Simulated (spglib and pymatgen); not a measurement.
K$_{2}$GeF$_{6}$: hexagonal, a = 5.6851 Å, b = 5.6851 Å, c = 9.2268 Å, α = 90.00°, β = 90.00°, γ = 120.00°.

Q: Give the spacings of the planes (3 2 -1) and (122) and the angle between them.

A: d(3 2 -1) = 1.121 Å, d(122) = 1.726 Å, angle between normals 33.6°; both lie in the zone [6 -7 4].

Q: Compute d for (0 1 -1) and (102) and their interplanar angle.

A: d(0 1 -1) = 4.344 Å, d(102) = 3.366 Å, angle between normals 92.4°; both lie in the zone [2 -1 -1].

Q: Compute d for (231) and (-1 0 1) and their interplanar angle.

A: d(231) = 1.121 Å, d(-1 0 1) = 4.344 Å, angle between normals 130.2°; both lie in the zone [1 -1 1].

The structure is the DFT-relaxed one (GGA, GGA+U or r2SCAN) of Materials Project entry mp-14168. Worked out with spglib and pymatgen to 0.01 Å.
